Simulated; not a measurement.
Potential energy curve for NH, triplet.

- UHF/def2-TZVP
- UMP2 = MP2 on UHF/def2-TZVP, frozen core run with an electronic-structure code
- UCCSD = CCSD on UHF/def2-TZVP, frozen core run with an electronic-structure code
- UCCSD(T) = unnamed code with CCSD(T) on UHF/def2-TZVP, frozen core
- CASSCF(6,5)/def2-TZVP
- MRCISD+Q = unnamed code with FIC MRCISD+Q on CASSCF(6,5)/def2-TZVP, frozen core
- NEVPT2 = SC NEVPT2 on CASSCF(6,5)/def2-TZVP, frozen core
- NEVPT4(SD) = FIC NEVPT4(SD) on CASSCF(6,5)/def2-TZVP, frozen core
- UCCSDT = CCSDT on UHF/def2-TZVP, frozen core run with an electronic-structure code
- UCCSDT(Q) = unnamed code with CCSDT(Q) on UHF/def2-TZVP, frozen core
- UKS-CAM-B3LYP = unrestricted CAM-B3LYP/def2-TZVP
- UKS-PBE0 = unrestricted PBE0/def2-TZVP
- UKS-PBE = unrestricted PBE/def2-TZVP run with an electronic-structure code
- FCI = full CI/def2-TZVP, frozen core run with an electronic-structure code

All curves are set to zero at 1.04 Å and compared with full CI in the same basis at 1.04, 1.09, 1.15, 1.20, 1.28, 1.42, 1.55, 1.73, 1.87, 2.07, 2.26, 2.55, 2.85, 3.13, 3.65, 4.11 Å.

Q: Order the methods by the spread of their error (largest minus smallest) over these points.

A: UCCSDT(Q) has the smallest spread and UHF the largest. In order (mEh): UCCSDT(Q) 0.15, UCCSDT 0.41, MRCISD+Q 1.21, NEVPT4(SD) 1.35, NEVPT2 3.32, UCCSD(T) 3.37, UCCSD 6.28, UKS-PBE0 11.73, UKS-CAM-B3LYP 13.79, UKS-PBE 17.97, CASSCF(6,5) 21.24, UMP2 25.10, UHF 52.05.

Errors against full CI at some of the points (mEh):

| method | 1.28 Å | 1.55 Å | 2.07 Å | 2.55 Å | 4.11 Å |
|---|---|---|---|---|---|
| UCCSDT(Q) | 0.0 | 0.0 | 0.0 | 0.0 | -0.1 |
| UCCSDT | 0.1 | 0.2 | 0.3 | 0.2 | -0.1 |
| MRCISD+Q | 0.2 | 0.3 | -0.4 | -0.8 | -0.9 |
| NEVPT4(SD) | 0.0 | -0.2 | -0.8 | -1.2 | -1.3 |
| NEVPT2 | -0.7 | -1.2 | -2.5 | -3.2 | -3.3 |
| UCCSD(T) | 0.2 | 1.2 | 3.1 | 1.0 | -0.3 |
| UCCSD | 1.1 | 3.3 | 3.4 | -0.1 | -1.6 |
| UKS-PBE0 | 2.2 | 7.8 | 11.1 | 10.4 | 10.9 |
| UKS-CAM-B3LYP | 2.0 | 7.5 | 11.3 | 12.0 | 13.8 |
| UKS-PBE | -1.9 | -0.2 | 10.1 | 13.8 | 16.0 |
| CASSCF(6,5) | -2.5 | -7.5 | -17.0 | -20.3 | -21.2 |
| UMP2 | 5.1 | 20.1 | 4.2 | -3.2 | -5.0 |
| UHF | 7.7 | 3.2 | -30.4 | -40.5 | -43.2 |

The unrestricted determinant behind UHF, UMP2, UCCSD, UCCSD(T), UCCSDT, UCCSDT(Q) is spin-contaminated at 1.42 to 4.11 Å (<S²> up to 3.0, against 2.00 for a pure triplet). The unrestricted determinant behind UKS-CAM-B3LYP, UKS-PBE0, UKS-PBE is spin-contaminated at 1.73 to 4.11 Å (<S²> up to 3.0, against 2.00 for a pure triplet).
